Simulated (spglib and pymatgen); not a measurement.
ZrCl3 in P6₃/mcm

Space group P6₃/mcm (No. 193); a = 6.536 Å, b = 6.536 Å, c = 6.049 Å, α = 90.00°, β = 90.00°, γ = 120.00°

```tsv
atom	site	symmetry	x	y	z
Zr	2b	-3.m	0.0000	0.0000	0.0000
Cl	6g	m2m	0.3141	0.3141	0.7500
```

Task: What layers does a cut along (100) meet, and what is the surface unit cell?

Result: Surface mesh 6.049 Å × 6.536 Å, angle 90.0°, area 39.53 Å². The stacking repeats (up to a lateral shift) every 5.660 Å. Layers (atoms within 0.1 Å grouped), per mesh:

```tsv
layer	height (Å)	atoms	gap to next (Å)
1	0.00	Cl2	1.78
2	1.78	Cl2 Zr2	1.78
3	3.56	Cl2	2.10
```

The structure is the DFT-relaxed one (GGA, GGA+U or r2SCAN) of Materials Project entry mp-22871. (spglib and pymatgen; tolerance 0.01 Å.)
